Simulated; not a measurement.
Space group P6₃/mmc (No. 194); a = b = 2.7145 Å, c = 7.0352 Å, α = β = 90.00°, γ = 120.00°

```
atom  site  symmetry       x       y       z
----  ----  --------  ------  ------  ------
Mn      2a      -3m.  0.0000  0.0000  0.0000
Si      2c      -6m2  0.3333  0.6667  0.2500
```

Q: Describe the stacking of atomic layers parallel to (100) and the surface mesh of an ideal cut.

A: Surface mesh 2.715 Å × 7.035 Å, angle 90.0°, area 19.10 Å². The stacking repeats (up to a lateral shift) every 2.351 Å. Layers (atoms within 0.1 Å grouped), per mesh:

```
layer  height (Å)  atoms  gap to next (Å)
-----  ----------  -----  ---------------
1            0.00     Si             0.78
2            0.78     Si             0.78
3            1.57    Mn2             0.78
```

Relaxed structure: PBEsol, magnetic, in a state not proven the lowest, no dispersion term. These elements were put into this structure type; it need not be a real phase. Analysis: spglib and pymatgen, 0.01 Å.
